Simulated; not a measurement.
# The Al2Se2 bilayer (AB) under a gate, part 2 of 3

Wanted: Fermi level and gate voltage of the Al2Se2 bilayer (AB) as it is charged.

Plane-wave DFT, PBE-D3(BJ), built-in PAW.

So far. Step 2 (Relaxing the slab): The lattice constant a goes from 3.806 to 3.733 Å.

**3. Gated layer, added electrons 0, start network**

The slab is cut off from its images along the normal. A charged sheet stands for each gate, the layer takes the opposite charge, and a barrier ahead of the sheet keeps electrons from leaking to it. The uncharged case sets the zero; a dense mesh is needed because few carriers fill a small part of the zone.

The cell differs from the one that the last finished run ended in (c 55.381 → 55.258 Å).

Contents of input.yaml:

```yaml
crystal:
  lattice:
    - [3.7326290287, 0.0, 0.0]
    - [-1.8663145143, 3.2325515617, 0.0]
    - [0.0, 0.0, 55.2579602178]
  atoms:
    - { symbol: Se, position: [0.3333333333, 0.6666666667, 0.3818454376] }
    - { symbol: Al, position: [0.0, 0.0, 0.4031025217] }
    - { symbol: Al, position: [0.0, 0.0, 0.4494952506] }
    - { symbol: Se, position: [0.3333333333, 0.6666666667, 0.4707042898] }
    - { symbol: Se, position: [0.6666666667, 0.3333333333, 0.5292955949] }
    - { symbol: Al, position: [0.3333333333, 0.6666666667, 0.5505100308] }
    - { symbol: Al, position: [0.3333333333, 0.6666666667, 0.5968976415] }
    - { symbol: Se, position: [0.6666666667, 0.3333333333, 0.6181545624] }
  periodic: [true, true, false]
  symmetry: { detect: true }
kpoints:
  mp_grid: { grid: [42, 42, 1] }
  band_path:
    path: [[0, 0, 0], [0.5, 0, 0], [0.33333333, 0.33333333, 0], [0, 0, 0]]
    npoints: 16
hamiltonian:
  xc: pbe
  dispersion: d3bj
scf:
  occupations: { method: fermi_dirac, width: 0.02585 }
  convergence: { dr2_threshold: 1.0e-10 }
output:
  forces: true
  eigenvalues: true
  dos: { projected: true, e_range: [-3, 3], de: 0.01 }
  write_potential: true
  write_density: true
  volumetric_format: npy
  elf: true
external_charges:
  - { charge: 0, barrier: 10, axis: 3, height: 37.658, sigma: 0.25 }
```

On the command line:

```console
$ dft run input.yaml --threads 4 --pin off --max-ram 16384MiB --backend cpu --events-out ev --progress --plain --runs-dir out
```

Numbers of over 12 decimals in the logs are rounded to 6 here.

What it wrote:

```text
[...]
Crystal: 8 atoms, lattice volume = 666.738 Å³
Basis set: ecut = 420 eV, 13073 PW (Γ), exchange–correlation on 50×50×750 points (8 copies of the dense FFT grid, shifted against one another)
Bands: 46, of which v1, the nominal top of the filled ones, is band 38 counted from 1 (37 counted from 0)
Symmetry: 6 space group operations
[...]
k-points: 169 of 1764 (time reversal used)
[...]
SCF iter   1: F=—  HF=-24034.019414 eV  |F-HF|=—  |Δ(HF+E_count)|=         —  Δρ=1.10e-3  dr2=2.71e-2  ethr=1.77e-3  ⟨swp⟩=15.4  Hψ=49427  notcnv=0  defer=53
[...]
SCF iter  12: F=-24034.007871 eV  HF=-24034.007871 eV  |F-HF|=2.87e-10  |Δ(HF+E_count)|=  3.60e-10  Δρ=2.82e-8  dr2=2.32e-11  ethr=1.00e-12  ⟨swp⟩=9.1  Hψ=39190  notcnv=0
SCF 1 converged in 12 iterations: F = -24034.007871 eV  dr2 = 2.32e-11
[...]
NSCF: frozen V_eff on 49 k-points
WARN: The output density's exchange-correlation potential varies sharply where the density is thin. Do not read a vacuum level from v_tot or v_xc, or from such a field of the output density. On a cell that repeats whose density bears no net charge and no dipole along the vacuum's axis use v_es (v_loc + v_h of the components); under efield.dipole_correction with no amplitude use v_es + v_field, which holds any externa [...]
SCF converged after 12 iterations
Free energy (F): -24034.007871 eV
[...]
Internal energy: -24034.007871 eV  (E = F + TS)
E sigma→0 (E₀):  -24034.007871 eV
Fermi energy:    -4.713159 eV
[...]
--- Forces (eV/Å), atoms and charges each counted from 1 ---
  atom   1  Se    -0.00000000     0.00000000    -0.00014329
  atom   2  Al     0.00000000    -0.00000000    -0.00037745
  atom   3  Al     0.00000000    -0.00000000     0.00028022
  atom   4  Se    -0.00000000     0.00000000     0.00015783
  atom   5  Se    -0.00000000     0.00000000    -0.00018059
  atom   6  Al     0.00000000    -0.00000000    -0.00014055
  atom   7  Al     0.00000000    -0.00000000    -0.00175932
  atom   8  Se    -0.00000000     0.00000000    -0.00532222
  external charge   1     0.00000000     0.00000000     0.00748564
  max |Σ_I F_I| component, the external charges' with the atoms': 2.77e-7 eV/Å
--- Band table (eV; the first three rows and the last of 169) ---
  k-point 0: bands = [... 34 lower, -6.4683, -6.4683, -6.3244, -5.6071, -2.9543, -2.5719, -2.1941, -2.1548, ... 4 higher]
  k-point 1: bands = [... 34 lower, -6.5045, -6.4761, -6.2838, -5.6009, -2.9091, -2.5323, -2.1527, -2.1132, ... 4 higher]
  k-point 2: bands = [... 34 lower, -6.5296, -6.4993, -6.2246, -5.5870, -2.7832, -2.4218, -2.0371, -1.9972, ... 4 higher]
  k-point 168: bands = [... 34 lower, -7.3666, -7.3286, -6.8142, -6.7629, -3.8048, -3.7806, -1.8134, -1.6544, ... 4 higher]
```

Run time: 4.8 min. Hardware: 4 threads of Arm Neoverse V1, shared host; peak memory 3.4 GiB; 19 min of CPU time.

The column dr2 measures how far the density is from self-consistency, as an energy; F and HF (Harris–Foulkes) agree once it is small.

This step gave:

```yaml
gap_on_the_k_mesh: 1.645 eV
gap_along_the_path: 1.646 eV
smallest_direct_gap_along_the_path: 2.512 eV
gap_the_smaller_of_path_and_mesh: 1.645 eV
potential_beyond_the_upper_barrier_and_gate_less_the_barrier_from_the_fermi_level: 4.697 eV
```

The electron's electrostatic potential energy less the Fermi level oscillates, so the rows of the table below give means over windows of 2 Å about each position, cut where the curve ends. Its maxima inside the range that stand out by 2 % of the span (Å: eV): 23.6: -1.18, 27.6: 1.40, 31.7: -1.18. Its minima: 21.7: -4.28, 25.3: -4.30, 29.9: -4.31, 33.6: -4.29.

Running mean over a fixed 2.5 Å (it still follows the layers) of the planar mean; beyond a gate it holds the 10 eV model barrier. Electron's electrostatic potential energy less the Fermi level against z; means over each step:

```csv
z (Å),electron's electrostatic potential energy less the Fermi level (eV)
4,4.73
6,4.73
8,4.73
10,4.73
12,4.73
14,4.73
16,4.73
18,4.65
20,1.04
22,-3.37
24,-1.96
26,-2.71
28,0.358
30,-3.45
32,-1.82
34,-2.94
36,3.64
38,11.0
40,14.7
42,14.7
44,14.7
46,14.7
48,14.7
50,14.7
```

The density of states has structure finer than the step of the table below, so its rows give means over 0.2 eV, whole bins alone (the curve runs from -3 to 2.79 eV). Peaks (eV: height): -2.97: 11.1, -2.86: 11.3, -2.76: 14.1, -2.61: 11.3, -2.02: 11.6, -1.29: 11.1, -0.85: 11.2.

The density of states by energy, zero at the Fermi level of the run, which the smearing sets inside the gap; means over each step:

```csv
energy (eV),density of states (states/eV a cell)
-2.8,10.1
-2.6,7.24
-2.4,3.17
-2.2,3.10
-2.0,7.41
-1.8,3.72
-1.6,2.48
-1.4,4.19
-1.2,2.76
-1.0,1.42
-0.8,1.71
-0.6,0
-0.4,0
-0.2,0
0.0,0
0.2,0
0.4,0
0.6,0
0.8,0.501
1.0,2.84
1.2,4.42
1.4,2.63
1.6,1.87
1.8,1.56
2.0,1.83
2.2,2.62
2.4,2.75
2.6,3.47
```

Projected DOS per atom over height of the atomic layer and energy from the Fermi level. Layers: Se Al Al Se Se Al Al Se from below.

Ten even steps from '0' (0.00 states/eV) to '9' (2.15 states/eV), each cell a mean:
```
13311221
02200220
01100110
01100110
01100110
12211221
12211221
00000000
00000000
00000000
00000000
00000000
00000000
00000000
00011000
21122112
11111111
22222222
32233223
20022002
71177116
91188119
```
Columns: height of the atomic layer (Å) from 21.1 to 34.2 (not evenly spaced); rows upwards: energy from the Fermi level (eV) from -2.98 to 2.77.

The electronic bands at the labelled points (eV, zero at the Fermi level of the run, which the smearing sets inside the gap):

```csv
point,band 35,band 36,band 37,band 38,band 39,band 40,band 41,band 42
Γ,-1.76,-1.76,-1.61,-0.89,1.76,2.14,2.52,2.56
halfway,-2.42,-2.36,-1.30,-1.03,1.77,1.92,2.74,2.81
M,-2.84,-2.77,-2.14,-2.05,0.80,0.96,1.97,2.06
halfway,-2.82,-2.63,-2.05,-2.03,1.18,1.22,2.63,2.86
K,-2.65,-2.62,-2.10,-2.05,0.91,0.93,2.90,3.06
halfway,-2.97,-2.93,-1.27,-1.11,2.20,2.26,3.26,3.44
Γ,-1.76,-1.76,-1.61,-0.89,1.76,2.14,2.52,2.56
```

ELF in the ca plane at fractional y = 0.667, with atoms of Se and Al within 0.2 Å of it. It is the smooth field of the valence electrons, not physical close to the nuclei.

Ten even steps from '0' (0.00) to '9' (0.88), each cell a mean:
```
00000000000000000012345544577534554320014777
00000000000000000000123334688533332100015787
00000000000000000123456544566435665431014677
00000000000000013578888863333346888875102467
00000000000000246899888863111247888898400135
00000000000001358998547863100147864699710013
00000000000001368998326763000147741599710012
00000000000001258999657863100147865799610013
00000000000000136899888863111247888998300235
00000000000000013567888753344346888774102567
```
Columns run along c (16.0 Å, from fractional 0.25 to 0.54 of the cell), rows up along a (3.7 Å). Atoms in or near the plane, at fractional coordinates: Se at (0.38, 0.33), Se at (0.47, 0.33).

Electrostatic potential energy in the ca plane at fractional y = 0.667, with atoms of Se and Al within 0.2 Å of it. With pseudopotentials it is smooth inside the atoms' cores, unlike the true potential.

Values in eV, 6 rows by 16 columns, each cell a mean:
```
  0   0   0   0   0   0  -1  -3  -8  -6  -5  -9  -4  -1  -1  -7
  0   0   0   0   0   0  -1  -4  -8  -5  -4  -8  -5  -2  -1  -6
  0   0   0   0   0   0  -4 -18 -10  -3  -2  -7 -18  -7  -1  -4
  0   0   0   0   0   0  -9 -16 -16  -2  -1 -12 -16 -14  -1  -4
  0   0   0   0   0   0  -8 -19 -15  -2  -2 -11 -19 -13  -1  -4
  0   0   0   0   0   0  -2 -12  -8  -4  -3  -6 -13  -4  -1  -4
```
Columns run along c (16.0 Å, from fractional 0.25 to 0.54 of the cell; values clipped at the 3rd and 97th percentile), rows up along a (3.7 Å). Atoms in or near the plane, at fractional coordinates: Se at (0.38, 0.33), Se at (0.47, 0.33).

Valence density in the ca plane at fractional y = 0.667, with atoms of Se and Al within 0.2 Å of it. It is the smooth field of the valence electrons, not physical close to the nuclei.

Ten steps, logarithmic in the rise over the least value, from '0' (0 e/Å³) to '9' (32 e/Å³), each cell a mean:
```
00000000000000000000000000000000000000000011
00000000000000000000000000000000000000000011
00000000000000000000011000000000110000000011
00000000000000000001111100000001111110000001
00000000000000000012442110000001234321000000
00000000000000000124785210000001268731000000
00000000000000000126996210000001379841000000
00000000000000000024774210000001257631000000
00000000000000000012332110000001223311000000
00000000000000000001111100000001111100000011
```
Columns run along c (16.0 Å, from fractional 0.25 to 0.54 of the cell), rows up along a (3.7 Å). Atoms in or near the plane, at fractional coordinates: Se at (0.38, 0.33), Se at (0.47, 0.33).

The gap, the smaller of path and mesh, is 1.645 eV.

**4. Gated layer, added electrons 1×10¹³ per cm², start atoms**

input.yaml, as its differences from that of step 3:

```diff
@@ -16,7 +16,5 @@
   symmetry: { detect: true }
+total_charge: -0.012066
 kpoints:
   mp_grid: { grid: [42, 42, 1] }
-  band_path:
-    path: [[0, 0, 0], [0.5, 0, 0], [0.33333333, 0.33333333, 0], [0, 0, 0]]
-    npoints: 16
 hamiltonian:
@@ -30,3 +28,2 @@
   eigenvalues: true
-  dos: { projected: true, e_range: [-3, 3], de: 0.01 }
   write_potential: true
@@ -34,4 +31,4 @@
   volumetric_format: npy
-  elf: true
 external_charges:
   - { charge: 0, barrier: 10, axis: 3, height: 37.658, sigma: 0.25 }
+  - { charge: 0.012066, axis: 3, height: 39.158, sigma: 0.5 }
```

What it wrote:

```text
[...]
Crystal: 8 atoms, lattice volume = 666.738 Å³
Basis set: ecut = 420 eV, 13073 PW (Γ), exchange–correlation on 50×50×750 points (8 copies of the dense FFT grid, shifted against one another)
Bands: 47, of which v1, the nominal top of the filled ones, is band 38 counted from 1 (37 counted from 0)
Symmetry: 6 space group operations
[...]
k-points: 169 of 1764 (time reversal used)
[...]
SCF iter   1: F=—  HF=-24034.653351 eV  |F-HF|=—  |Δ(HF+E_count)|=         —  Δρ=1.80e-2  dr2=2.61e0  ethr=3.10e-3  ⟨swp⟩=15.3  Hψ=50115  notcnv=0  defer=3
[...]
SCF iter  15: F=-24034.051073 eV  HF=-24034.051073 eV  |F-HF|=4.07e-10  |Δ(HF+E_count)|=  6.55e-11  Δρ=1.76e-8  dr2=5.03e-12  ethr=1.00e-12  ⟨swp⟩=25.2  Hψ=59915  notcnv=0
SCF 1 converged in 15 iterations: F = -24034.051073 eV  dr2 = 5.03e-12
[...]
SCF converged after 15 iterations
Free energy (F): -24034.051073 eV
[...]
Internal energy: -24034.050155 eV  (E = F + TS)
E sigma→0 (E₀):  -24034.050614 eV
Entropy (-TS):   -0.000918 eV (-0.115 meV/atom)
Fermi energy:    -3.575836 eV
[...]
--- Forces (eV/Å), atoms and charges each counted from 1 ---
  atom   1  Se    -0.00000000     0.00000000     0.00188107
  atom   2  Al     0.00000000    -0.00000000    -0.00021019
  atom   3  Al     0.00000000    -0.00000000    -0.00720391
  atom   4  Se    -0.00000000     0.00000000     0.00660091
  atom   5  Se    -0.00000000     0.00000000     0.01467586
  atom   6  Al     0.00000000    -0.00000000    -0.01030720
  atom   7  Al     0.00000000    -0.00000000    -0.03279677
  atom   8  Se    -0.00000000     0.00000000     0.02005541
  external charge   1     0.00000000     0.00000000     0.00839661
  external charge   2     0.00000000     0.00000000    -0.00109127
  max |Σ_I F_I| component, the external charges' with the atoms': 5.20e-7 eV/Å
--- Band table (eV; the first three rows and the last of 169) ---
  k-point 0: bands = [... 34 lower, -6.0741, -6.0741, -5.9707, -5.2475, -2.6016, -2.2160, -1.8543, -1.7684, ... 5 higher]
  k-point 1: bands = [... 34 lower, -6.1239, -6.0822, -5.9282, -5.2411, -2.5564, -2.1764, -1.8129, -1.7268, ... 5 higher]
  k-point 2: bands = [... 34 lower, -6.1666, -6.1062, -5.8690, -5.2266, -2.4306, -2.0657, -1.6974, -1.6109, ... 5 higher]
  k-point 168: bands = [... 34 lower, -7.0158, -6.9677, -6.4358, -6.4085, -3.4847, -3.3760, -1.4467, -1.3328, ... 5 higher]
```

Run time: 4.7 min. Hardware: 4 threads; peak memory 3.4 GiB; 19 min of CPU time.

This step gave:

```yaml
energy_at_zero_smearing: -24034.0506 eV
potential_beyond_the_upper_barrier_and_gate_less_the_barrier_from_the_fermi_level: 3.149 eV
```

Against the uncharged case this takes +1.55 V.

**5. Gated layer, added electrons 3×10¹³ per cm², start atoms**

input.yaml, as its differences from that of step 4:

```diff
@@ -16,3 +16,3 @@
   symmetry: { detect: true }
-total_charge: -0.012066
+total_charge: -0.036198
 kpoints:
@@ -33,2 +33,2 @@
   - { charge: 0, barrier: 10, axis: 3, height: 37.658, sigma: 0.25 }
-  - { charge: 0.012066, axis: 3, height: 39.158, sigma: 0.5 }
+  - { charge: 0.036198, axis: 3, height: 39.158, sigma: 0.5 }
```

What it wrote:

```text
[...]
Crystal: 8 atoms, lattice volume = 666.738 Å³
Basis set: ecut = 420 eV, 13073 PW (Γ), exchange–correlation on 50×50×750 points (8 copies of the dense FFT grid, shifted against one another)
Bands: 47, of which v1, the nominal top of the filled ones, is band 38 counted from 1 (37 counted from 0)
Symmetry: 6 space group operations
[...]
k-points: 169 of 1764 (time reversal used)
[...]
--- Band table (eV; the first three rows and the last of 169) ---
  k-point 0: bands = [... 34 lower, -5.3194, -5.3194, -5.2733, -4.5328, -1.9160, -1.5074, -1.1624, -1.0170, ... 5 higher]
  k-point 1: bands = [... 34 lower, -5.3688, -5.3276, -5.2260, -4.5260, -1.8712, -1.4675, -1.1211, -0.9754, ... 5 higher]
  k-point 2: bands = [... 34 lower, -5.4228, -5.3518, -5.1674, -4.5103, -1.7463, -1.3560, -1.0063, -0.8595, ... 5 higher]
  k-point 168: bands = [... 34 lower, -6.3457, -6.2187, -5.7452, -5.6532, -2.8047, -2.6215, -0.7368, -0.6552, ... 5 higher]
[key lines of the parts left out:]
SCF converged after 15 iterations
Free energy (F): -24034.111400 eV
Fermi energy:    -2.842748 eV
```

Run time: 4.7 min. Hardware: 4 threads; peak memory 3.4 GiB; 19 min of CPU time.

Against the uncharged case this takes +3.04 V.

**6. Gated layer, added electrons 6×10¹³ per cm², start atoms**

input.yaml, as its differences from that of step 5:

```diff
@@ -16,3 +16,3 @@
   symmetry: { detect: true }
-total_charge: -0.036198
+total_charge: -0.072395
 kpoints:
@@ -33,2 +33,2 @@
   - { charge: 0, barrier: 10, axis: 3, height: 37.658, sigma: 0.25 }
-  - { charge: 0.036198, axis: 3, height: 39.158, sigma: 0.5 }
+  - { charge: 0.072395, axis: 3, height: 39.158, sigma: 0.5 }
```

What it wrote:

```text
[...]
Crystal: 8 atoms, lattice volume = 666.738 Å³
Basis set: ecut = 420 eV, 13073 PW (Γ), exchange–correlation on 50×50×750 points (8 copies of the dense FFT grid, shifted against one another)
Bands: 47, of which v1, the nominal top of the filled ones, is band 38 counted from 1 (37 counted from 0)
Symmetry: 6 space group operations
[...]
k-points: 169 of 1764 (time reversal used)
[...]
--- Band table (eV; the first three rows and the last of 169) ---
  k-point 0: bands = [... 34 lower, -4.2486, -4.2311, -4.2311, -3.4802, -0.9256, -0.4625, -0.1176, 0.0697, ... 5 higher]
  k-point 1: bands = [... 34 lower, -4.2814, -4.2394, -4.1918, -3.4727, -0.8817, -0.4221, -0.0766, 0.1113, ... 5 higher]
  k-point 2: bands = [... 34 lower, -4.3375, -4.2637, -4.1354, -3.4554, -0.7595, -0.3093, 0.0374, 0.2272, ... 5 higher]
  k-point 168: bands = [... 34 lower, -5.3257, -5.1362, -4.7072, -4.5649, -1.7810, -1.5338, 0.2982, 0.3609, ... 5 higher]
[key lines of the parts left out:]
SCF converged after 14 iterations
Free energy (F): -24034.140651 eV
Fermi energy:    -1.782877 eV
```

Elapsed: 4.4 min, on 4 threads; peak memory 3.4 GiB.

Against the uncharged case this takes +5.19 V.

**7. Gated layer, added electrons 10×10¹³ per cm², start atoms**

input.yaml, as its differences from that of step 6:

```diff
@@ -16,3 +16,3 @@
   symmetry: { detect: true }
-total_charge: -0.072395
+total_charge: -0.120659
 kpoints:
@@ -33,2 +33,2 @@
   - { charge: 0, barrier: 10, axis: 3, height: 37.658, sigma: 0.25 }
-  - { charge: 0.072395, axis: 3, height: 39.158, sigma: 0.5 }
+  - { charge: 0.120659, axis: 3, height: 39.158, sigma: 0.5 }
```

What it wrote:

```text
[...]
Crystal: 8 atoms, lattice volume = 666.738 Å³
Basis set: ecut = 420 eV, 13073 PW (Γ), exchange–correlation on 50×50×750 points (8 copies of the dense FFT grid, shifted against one another)
Bands: 47, of which v1, the nominal top of the filled ones, is band 38 counted from 1 (37 counted from 0)
Symmetry: 6 space group operations
[...]
k-points: 169 of 1764 (time reversal used)
[...]
--- Band table (eV; the first three rows and the last of 169) ---
  k-point 0: bands = [... 34 lower, -2.9131, -2.8397, -2.8397, -2.1230, 0.3061, 0.8903, 1.2446, 1.4606, ... 5 higher]
  k-point 1: bands = [... 34 lower, -2.8935, -2.8523, -2.8479, -2.1145, 0.3471, 0.9311, 1.2852, 1.5022, ... 5 higher]
  k-point 2: bands = [... 34 lower, -2.9460, -2.8722, -2.8058, -2.0949, 0.4603, 1.0451, 1.3979, 1.6181, ... 5 higher]
  k-point 168: bands = [... 34 lower, -3.9841, -3.7502, -3.3565, -3.1733, -0.4488, -0.1426, 1.6210, 1.6774, ... 5 higher]
[key lines of the parts left out:]
SCF converged after 18 iterations
Free energy (F): -24034.069746 eV
Fermi energy:    -0.420773 eV
```

Wall time 5.4 min (4 threads); peak memory 3.4 GiB; 22 min of CPU time.

Against the uncharged case this takes +7.94 V.

**8. Gated layer, added electrons -1×10¹³ per cm², start atoms**

input.yaml, as its differences from that of step 7:

```diff
@@ -16,3 +16,3 @@
   symmetry: { detect: true }
-total_charge: -0.120659
+total_charge: 0.012066
 kpoints:
@@ -33,2 +33,2 @@
   - { charge: 0, barrier: 10, axis: 3, height: 37.658, sigma: 0.25 }
-  - { charge: 0.120659, axis: 3, height: 39.158, sigma: 0.5 }
+  - { charge: -0.012066, axis: 3, height: 39.158, sigma: 0.5 }
```

What it wrote:

```text
[...]
Crystal: 8 atoms, lattice volume = 666.738 Å³
Basis set: ecut = 420 eV, 13073 PW (Γ), exchange–correlation on 50×50×750 points (8 copies of the dense FFT grid, shifted against one another)
Bands: 46, of which v1, the nominal top of the filled ones, is band 38 counted from 1 (37 counted from 0)
Symmetry: 6 space group operations
[...]
k-points: 169 of 1764 (time reversal used)
[...]
--- Band table (eV; the first three rows and the last of 169) ---
  k-point 0: bands = [... 34 lower, -6.7712, -6.7712, -6.6852, -5.9603, -3.3214, -2.9174, -2.5922, -2.4765, ... 4 higher]
  k-point 1: bands = [... 34 lower, -6.8191, -6.7796, -6.6451, -5.9542, -3.2764, -2.8777, -2.5507, -2.4349, ... 4 higher]
  k-point 2: bands = [... 34 lower, -6.8977, -6.8042, -6.5864, -5.9404, -3.1511, -2.7666, -2.4352, -2.3188, ... 4 higher]
  k-point 168: bands = [... 34 lower, -7.7768, -7.6273, -7.2312, -7.0779, -4.1957, -4.1130, -2.1918, -2.0255, ... 4 higher]
[key lines of the parts left out:]
SCF converged after 14 iterations
Free energy (F): -24033.937705 eV
Fermi energy:    -5.845870 eV
```

The job ended after 4.5 min (4 threads; peak memory 3.4 GiB; 18 min of CPU time).

Against the uncharged case this takes -1.56 V.

[end of part 2 of 3]

[Logs are printed without paths, hosts, clocks, repeated set-up lines and the standing remarks that a program may print on its own settings, such as how far it seeks lower states.]

[Hosts, paths, dates, database ids (printed as entryN), source tags and the programs' standing remarks are cut or masked in the printed files.]

[Maps of the electrostatic potential energy from the program leave out the sawtooth potential of an applied field or a dipole correction, so their vacuum need not be flat; planar profiles and work functions include it.]

[The density of states shown here was stored with 400 of the rows of the run's finer table, so its peaks can read low, often by over a quarter, or be missed, and its means over a window can be off by a tenth or more.]
